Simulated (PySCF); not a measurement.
Gas-phase reaction: Sn₂O₂ + 2 CO₂ ⇌ 2 SnO₂ + 2 CO

Energies from PySCF, thermal terms from the rigid-rotor harmonic-oscillator model, ideal gas at 1 bar. † marks an energy on the PBE0/def2-TZVP geometry and frequencies; other levels use their own. CCSD(T) freezes the core. All species are closed-shell singlets. Sn: scalar-relativistic def2 core potential, no spin-orbit coupling. Sn₂O₂, SnO₂: computed as isolated molecules; such fragments, hydroxides, amides, oligomers or adducts are transient or little studied in the gas. CCSD(T) isn't extrapolated to the basis-set limit; its ΔH°(298 K) is 956.5 kJ in def2-SVP and 864.7 kJ in def2-TZVPP. The harmonic model lacks anharmonicity and excited electronic states, which grow with temperature; levels with a mode under 35 cm⁻¹ are left out. Warning, large T1 diagnostic: SnO₂ (CCSD(T)/def2-SVP†).

| level | ΔE electronic, kJ | ΔH°(298 K), kJ | ΔS°(298 K), J/K | ΔG°(2000 K), kJ |
|---|---|---|---|---|
| CCSD(T)/def2-SVP† | 975 | 957 | 166 | 616 |
| PBE/def2-TZVP† | 919 | 900 | 166 | 559 |
| PBE0/def2-QZVP† | 985 | 966 | 166 | 625 |
| PBE0/def2-TZVP | 990 | 972 | 166 | 631 |
| r2SCAN/def2-TZVP† | 963 | 945 | 166 | 604 |
| ωB97X-V/def2-TZVP† | 966 | 947 | 166 | 606 |
ΔH° is lowest at PBE/def2-TZVP† and highest at PBE0/def2-TZVP. No reference value is set beside these.
